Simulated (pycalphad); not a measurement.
An equivalent pycalphad script:

```python
from pycalphad import Database, equilibrium, calculate, variables as v
import numpy as np
db = Database('COST507.tdb')
comps = ['W', 'AL', 'VA']
phases = ['AL12W', 'AL2W', 'AL4W', 'AL5W', 'AL77W23', 'AL7W3', 'BCC_A2', 'FCC_A1', 'LIQUID']
eq = equilibrium(db, comps, phases, {v.X('AL'): 0.199, v.T: np.arange(3050, 499, -50), v.P: 101325, v.N: 1}, output=['HM', 'SM'])
```

Computed with pycalphad from the COST 507 light-alloy database (1999), at 1 atm. No gas phase is included, though pure Al would boil below 3050 K. These are 1990s assessments: newer ones move some temperatures and phases. Amounts are mole fractions of atoms. Diffusion is slow at the low end, where real alloys seldom reach equilibrium.

Results at three of the temperatures:

```
T = 2600.00 K, P = 101325 Pa, N = 1 mol of atoms
G = -178053 J/mol, H = 70627 J/mol, S = 95.65 J/(mol K)  (SER reference)
chemical potentials (J/mol): W -174248, Al -193371
phase             fraction       x(W)      x(Al)
BCC_A2              0.7667     0.9426     0.0574
LIQUID              0.2333     0.3357     0.6643
```

```
T = 2500.00 K, P = 101325 Pa, N = 1 mol of atoms
G = -168562 J/mol, H = 66898 J/mol, S = 94.18 J/(mol K)  (SER reference)
chemical potentials (J/mol): W -165047, Al -182709
phase             fraction       x(W)      x(Al)
BCC_A2              0.7774     0.9391     0.0609
LIQUID              0.2226     0.3185     0.6815
```

```
T = 2300.00 K, P = 101325 Pa, N = 1 mol of atoms
G = -150023 J/mol, H = 59707 J/mol, S = 91.19 J/(mol K)  (SER reference)
chemical potentials (J/mol): W -147086, Al -161844
phase             fraction       x(W)      x(Al)
BCC_A2              0.7984     0.9304     0.0696
LIQUID              0.2016     0.2885     0.7115
```

Changes of the phase set, refined by bisection:

```tsv
T (K)	phases above	phases below
1925.6	BCC_A2 + LIQUID	AL2W + BCC_A2
1602.6	AL2W + BCC_A2	AL7W3 + BCC_A2
1580.0	AL7W3 + BCC_A2	AL77W23 + BCC_A2
1571.0	AL77W23 + BCC_A2	AL4W + BCC_A2
```

Database names, with the compositions (at.%) that they take in these runs: AL2W: Al 67 W 33; AL7W3: Al 70 W 30; AL4W: Al 80 W 20. BCC_A2 is bcc.
